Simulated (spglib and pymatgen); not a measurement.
```
V3NiS6
1.0
    2.81080     1.62282     5.73005
   -2.81080     1.62282     5.73005
    0.00000    -3.24564     5.73005
V Ni S
3 1 6
Direct
  0.00000   0.00000   0.00000
  0.67049   0.67049   0.67049
  0.32951   0.32951   0.32951
  0.50000   0.50000   0.50000
  0.24775   0.91327   0.58580
  0.75225   0.08673   0.41420
  0.58580   0.24775   0.91327
  0.41420   0.75225   0.08673
  0.91327   0.58580   0.24775
  0.08673   0.41420   0.75225
```

**Question.** Give the reciprocal lattice vectors (with 2π) and the volume of the Brillouin zone.

**Answer.** rows in 1/Å:
```
 1.1177   0.6453   0.3655
-1.1177   0.6453   0.3655
 0.0000  -1.2906   0.3655
```

Zone volume 1.582 Å⁻³.

**Question.** How many irreducible k-points remain of a Γ-centred 7×7×7 mesh, with time reversal?

**Answer.** 60 of 343.

**Question.** Which high-symmetry points and path would a band plot use?

**Answer.** One answer among several that fit: the path of Hinuma et al. (seekpath, lattice type hR1): Γ–T, T–H_2, H_0–L, L–Γ, Γ–S_0, S_2–F, F–Γ.

```csv
point,k1,k2,k3
Γ,0.0000,0.0000,0.0000
T,0.5000,0.5000,0.5000
H_2,0.7799,0.2201,0.5000
H_0,0.5000,-0.2201,0.2201
L,0.5000,0.0000,0.0000
S_0,0.3601,-0.3601,0.0000
S_2,0.6399,0.0000,0.3601
F,0.5000,0.0000,0.5000
```

The structure is the DFT-relaxed one (GGA, GGA+U or r2SCAN) of Materials Project entry mp-676058. Analysis: spglib and pymatgen, 0.01 Å.
